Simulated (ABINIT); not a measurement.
Worked example: self-consistent single point of Ti3Sn (P1, 4 atoms in the cell) in ABINIT

Level of theory: PBEsol, PAW (JTH v2.0 PBE PAW, files made for PBE) (plane waves; ABINIT 10.0.3).

This input was run:

```
# Ti3Sn, JTH v2.0 PBE PAW
pp_dirpath "./"
pseudos "Ti.GGA_PBE-JTH.xml, Sn.GGA_PBE-JTH.xml"
acell 4.1569300000 4.1569300000 4.1569300000 Angstrom
rprim
         1.0000000000    0.0000000000    0.0000000000
         0.0000000000    1.0000000000    0.0000000000
         0.0000000000    0.0000000000    1.0000000000
natom 4
ntypat 2
znucl 22 50
typat 1 1 1 2
xcart
         2.0511248714    2.0538060912    0.0110408061
         0.0073369815    2.0716642625    2.0257592845
         2.1369821036    0.0604667038    2.1237755370
         4.1184160435    4.1279229425    4.1532843724
      Angstrom
ecut 30 Ha
pawecutdg 60 Ha
pawxcdev 0
ixc -116133
occopt 3
tsmear 0.136 eV
nband 33
kptopt 1
ngkpt 5 5 5
nshiftk 1
shiftk 0 0 0
nstep 80
tolvrs 1.0e-10
prtwf 0
prtden 0
prtvol 1
enunit 2
```

Output, abridged:

```
 Symmetries : space group P1 (#  1); Bravais aP (primitive triclinic)

 -outvars: echo values of preprocessed input variables --------
            acell      7.8554592536E+00  7.8554592536E+00  7.8554592536E+00 Bohr
             ecut      3.00000000E+01 Hartree
           enunit           2
              ixc     -116133
         kptrlatt        5    0    0      0    5    0      0    0    5
          kptrlen      3.92772963E+01
            natom           4
            nband          33
            ngfft          40      40      40
          ngfftdg          60      60      60
             nkpt          63
            nstep          80
             nsym           1
           ntypat           2
           occopt           3
        pawecutdg      6.00000000E+01 Hartree
         pawxcdev           0
          spgroup           1
           tolvrs      1.00000000E-10
           tsmear      4.99790825E-03 Hartree
            typat      1  1  1  2
           useylm           1
             xred      4.9342300000E-01  4.9406799999E-01  2.6560000048E-03
                       1.7650000120E-03  4.9836400000E-01  4.8732099999E-01
                       5.1407700000E-01  1.4546000005E-02  5.1090000000E-01
                       9.9073499999E-01  9.9302200001E-01  9.9912300000E-01
            znucl       22.00000   50.00000

== DATASET  1 ==================================================================

 Real(R)+Recip(G) space primitive vectors, cartesian coordinates (Bohr,Bohr^-1):
 R(1)=  7.8554593  0.0000000  0.0000000  G(1)=  0.1273000  0.0000000  0.0000000
 R(2)=  0.0000000  7.8554593  0.0000000  G(2)=  0.0000000  0.1273000  0.0000000
 R(3)=  0.0000000  0.0000000  7.8554593  G(3)=  0.0000000  0.0000000  0.1273000
 Unit cell volume ucvol=  4.8474657E+02 bohr^3
 Angles (23,13,12)=  9.00000000E+01  9.00000000E+01  9.00000000E+01 degrees

 Coarse grid specifications (used for wave-functions):

 getcut: wavevector=  0.0000  0.0000  0.0000  ngfft=  40  40  40
         ecut(hartree)=     30.000   => boxcut(ratio)=   2.06520

 Fine grid specifications (used for densities):

 getcut: wavevector=  0.0000  0.0000  0.0000  ngfft=  60  60  60
         ecut(hartree)=     60.000   => boxcut(ratio)=   2.19048

   5.11039545E+03                                ecore*ucvol(ha*bohr**3)

 newkpt: prtvol=0 or 1, do not print more k-points.
_setup2: Arith. and geom. avg. npw (full set) are    3803.912    3803.904

--- !BeginCycle
solver: {iscf: 17, nstep: 80, nline: 4, wfoptalg: 10, }
tolerances: {tolvrs: 1.00E-10, }
...

     iter   Etot(hartree)      deltaE(h)  residm     nres2
 ETOT  1  -241.61280428775    -2.416E+02 1.091E+01 1.091E+01
 ETOT  2  -245.66465423922    -4.052E+00 2.966E-01 5.634E+01
 ETOT  3  -245.62540433559     3.925E-02 1.072E-01 3.646E+01
 ETOT  4  -245.55480455006     7.060E-02 5.633E-02 1.863E+01
 ETOT  5  -245.54388908229     1.092E-02 8.394E-02 4.566E+00
 ETOT  6  -245.54196393878     1.925E-03 2.233E-02 3.611E-02
   [... 6 lines left out ...]
 ETOT 13  -245.54222629046     1.362E-09 1.756E-03 1.406E-07
 ETOT 14  -245.54222629063    -1.698E-10 4.349E-04 1.854E-08
 ETOT 15  -245.54222629063    -4.377E-12 6.318E-04 1.294E-09
 ETOT 16  -245.54222629064    -2.700E-12 1.759E-04 4.999E-10
 ETOT 17  -245.54222629064    -2.217E-12 2.566E-04 2.955E-11

 At SCF step   17       nres2   =  2.95E-11 < tolvrs=  1.00E-10 =>converged.

 Cartesian components of stress tensor (hartree/bohr^3)
  sigma(1 1)=  9.86151733E-05  sigma(3 2)=  2.96834172E-06
  sigma(2 2)=  1.04828478E-04  sigma(3 1)= -1.09072132E-05
  sigma(3 3)=  9.01036965E-05  sigma(2 1)=  9.87187154E-07

 ----iterations are completed or convergence reached----

 reduced coordinates (array xred) for    4 atoms
       0.493423000002      0.494067999990      0.002656000005
       0.001765000012      0.498363999995      0.487320999993
       0.514076999998      0.014546000005      0.510900000000
       0.990734999988      0.993022000010      0.999123000002
 cartesian forces (eV/Angstrom) at end:
    1      0.20940684115335     0.14885269473276    -0.05690440649162
    2     -0.02904378782626    -0.02643283479513     0.50437883873583
    3     -0.63956915295370    -0.32445692625631    -0.46942096427983
    4      0.45920609962661     0.20203706631868     0.02194653203561
 frms,max,avg= 3.3066028E-01 6.3956915E-01   4.795E-04 -7.951E-04 -1.178E-03 e/A
 length scales=  7.855459253576  7.855459253576  7.855459253576 bohr
              =  4.156930000000  4.156930000000  4.156930000000 angstroms
 Fermi (or HOMO) energy (hartree) =   0.30007   Average Vxc (hartree)=  -0.41719
 Eigenvalues (hartree) for nkpt=  63  k points:
 kpt#   1, nband= 33, wtk=  0.00800, kpt=  0.0000  0.0000  0.0000 (reduced coord)
  -1.77693   -1.77284   -1.77275   -0.91459   -0.91439   -0.91437   -0.90757   -0.90756
  -0.90735   -0.89666   -0.89641   -0.89632   -0.46744   -0.46743   -0.46734   -0.46731
  -0.46727   -0.05259    0.18900    0.23508    0.23550    0.25961    0.26001    0.26026
   0.28621    0.28660    0.28715    0.35655    0.35681    0.35781    0.40166    0.40189
   0.41910
      occupation numbers for kpt#   1
   2.00000    2.00000    2.00000    2.00000    2.00000    2.00000    2.00000    2.00000
   2.00000    2.00000    2.00000    2.00000    2.00000    2.00000    2.00000    2.00000
   2.00000    2.00000    2.00000    2.00000    2.00000    1.99939    1.99934    1.99931
   1.88244    1.87358    1.85974    0.00002    0.00002    0.00002    0.00000    0.00000
   0.00000
 prteigrs : prtvol=0 or 1, do not print more k-points.

 Fermi (or HOMO) energy (eV) =   8.16538   Average Vxc (eV)= -11.35236
 Eigenvalues (   eV  ) for nkpt=  63  k points:
 kpt#   1, nband= 33, wtk=  0.00800, kpt=  0.0000  0.0000  0.0000 (reduced coord)
 -48.35277  -48.24139  -48.23907  -24.88737  -24.88189  -24.88122  -24.69634  -24.69584
 -24.69038  -24.39939  -24.39246  -24.39020  -12.71970  -12.71935  -12.71696  -12.71606
 -12.71515   -1.43098    5.14295    6.39678    6.40828    7.06442    7.07537    7.08206
   7.78821    7.79873    7.81387    9.70226    9.70940    9.73649   10.92977   10.93591
  11.40428
 prteigrs : prtvol=0 or 1, do not print more k-points.

--- !EnergyTerms
comment             : Components of total free energy in Hartree
kinetic             :  3.50701884407902E+01
hartree             :  5.54691307034484E+01
xc                  : -1.65027432574580E+01
Ewald energy        : -1.82719415182570E+02
psp_core            :  1.05424067199010E+01
local_psp           : -1.62477665105978E+02
spherical_terms     :  1.50893541948894E+01
internal            : -2.45528743486977E+02
'-kT*entropy'       : -1.34823847152494E-02
total_energy        : -2.45542225871692E+02
total_energy_eV     : -6.68154376203344E+03
...

-Cartesian components of stress tensor (GPa)         [Pressure= -2.8788E+00 GPa]
- sigma(1 1)=  2.90135808E+00  sigma(3 2)=  8.73316138E-02
- sigma(2 2)=  3.08415978E+00  sigma(3 1)= -3.20901239E-01
- sigma(3 3)=  2.65094183E+00  sigma(2 1)=  2.90440439E-02

 Calculation completed.
```

The run converged in 17 iterations.

The starting cell comes from a database of computed structures (which also holds hypothetical and non-ambient phases and stackings), without a prior relaxation at this level. Its atoms were displaced at random from the sites of space group no. 221. Spin polarisation is off. The potentials were made for another functional than the one used.

Cost on one core of a shared machine: roughly 10 min.
